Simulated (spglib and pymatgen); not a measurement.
**YMgAl in P-62m**

Space group P-62m (No. 189); a = 7.357 Å, b = 7.357 Å, c = 4.550 Å, α = 90.00°, β = 90.00°, γ = 120.00°

```
atom  site  symmetry       x       y       z
----  ----  --------  ------  ------  ------
Y       3f       m2m  0.0000  0.5671  0.0000
Mg      3g       m2m  0.7582  0.7582  0.5000
Al      2d      -6..  0.3333  0.6667  0.5000
Al      1a      -62m  0.0000  0.0000  0.0000
```

Describe the stacking of atomic layers parallel to (101) and the surface mesh of an ideal cut.

Surface mesh 7.357 Å × 8.651 Å, angle 115.2°, area 57.60 Å². The stacking repeats (up to a lateral shift) every 3.703 Å. Layers (atoms within 0.1 Å grouped), per mesh:

| layer | height (Å) | atoms | gap to next (Å) |
|---|---|---|---|
| 1 | 0.00 | Mg | 0.34 |
| 2 | 0.34 | Al | 0.62 |
| 3 | 0.96 | Y Al | 0.62 |
| 4 | 1.57 | Al | 0.34 |
| 5 | 1.91 | Mg | 0.65 |
| 6 | 2.56 | Y | 0.25 |
| 7 | 2.81 | Mg | 0.25 |
| 8 | 3.06 | Y | 0.65 |

Coordinates from mp-13090 of the Materials Project (computed, not measured). Analysis: spglib and pymatgen, 0.01 Å.
